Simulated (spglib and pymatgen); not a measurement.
**Rb$_{4}$SbRhCl$_{12}$: a form to analyse**

```cif
data_Cl12Rb4RhSb
_chemical_formula_sum 'Rb4 Sb1 Rh1 Cl12'
_space_group_name_H-M_alt 'P4/mmm'
_space_group_IT_number 123
_space_group_name_Hall '-P 4 2'
_cell_length_a 7.09112
_cell_length_b 7.09112
_cell_length_c 10.20412
_cell_angle_alpha 90.000
_cell_angle_beta 90.000
_cell_angle_gamma 90.000
loop_
_atom_site_label
_atom_site_type_symbol
_atom_site_symmetry_multiplicity
_atom_site_Wyckoff_symbol
_atom_site_fract_x
_atom_site_fract_y
_atom_site_fract_z
_atom_site_occupancy
Rb1 Rb 4 i 0.00000 0.50000 0.21680 1
Sb1 Sb 1 d 0.50000 0.50000 0.50000 1
Rh1 Rh 1 a 0.00000 0.00000 0.00000 1
Cl1 Cl 2 g 0.00000 0.00000 0.23183 1
Cl2 Cl 2 h 0.50000 0.50000 0.26480 1
Cl3 Cl 4 k 0.26151 0.26151 0.50000 1
Cl4 Cl 4 j 0.23551 0.23551 0.00000 1
```

Task: Treat the ions as point charges Rb +1, Sb +5, Rh +3, Cl -1: what are the Madelung potentials and the lattice sum per formula unit?

Result: Ewald energy -197.90 eV per Rb4SbRhCl12 (-19094 kJ/mol). Potentials: Rb (4i) -7.99 V, Sb (1d) -33.11 V, Rh (1a) -25.40 V, Cl (2g) 8.04 V, Cl (2h) 12.28 V, Cl (4k) 12.24 V, Cl (4j) 8.12 V (zero of potential: the cell average). This is the point-charge term alone, without repulsion, polarisation or covalency.

Coordinates from mp-1219625 of the Materials Project (computed, not measured). By spglib and pymatgen, symprec 0.01 Å.
